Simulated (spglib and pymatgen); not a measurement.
## EuAgSn in C2/m

Space group C2/m (No. 12); a = 11.314 Å, b = 4.831 Å, c = 7.806 Å, α = γ = 90.00°, β = 132.45°

```json
[
 {"atom": "Eu", "site": "4i", "symmetry": "m", "x": "0.0394", "y": "0.5000", "z": "0.2969"},
 {"atom": "Ag", "site": "4i", "symmetry": "m", "x": "0.1633", "y": "0.0000", "z": "0.7125"},
 {"atom": "Sn", "site": "4i", "symmetry": "m", "x": "0.1653", "y": "0.0000", "z": "0.1130"}
]
```

Question: Generate every atomic position in the conventional cell.

Answer: 12 atoms, in fractional coordinates:

| atom | x | y | z |
|---|---|---|---|
| Eu | 0.0394 | 0.5000 | 0.2969 |
| Eu | 0.4606 | 0.0000 | 0.7031 |
| Eu | 0.5394 | 0.0000 | 0.2969 |
| Eu | 0.9606 | 0.5000 | 0.7031 |
| Ag | 0.1633 | 0.0000 | 0.7125 |
| Ag | 0.3367 | 0.5000 | 0.2875 |
| Ag | 0.6633 | 0.5000 | 0.7125 |
| Ag | 0.8367 | 0.0000 | 0.2875 |
| Sn | 0.1653 | 0.0000 | 0.1130 |
| Sn | 0.3347 | 0.5000 | 0.8870 |
| Sn | 0.6653 | 0.5000 | 0.1130 |
| Sn | 0.8347 | 0.0000 | 0.8870 |

Coordinates from mp-1225251 of the Materials Project (computed, not measured). Analysis: spglib and pymatgen, 0.01 Å.
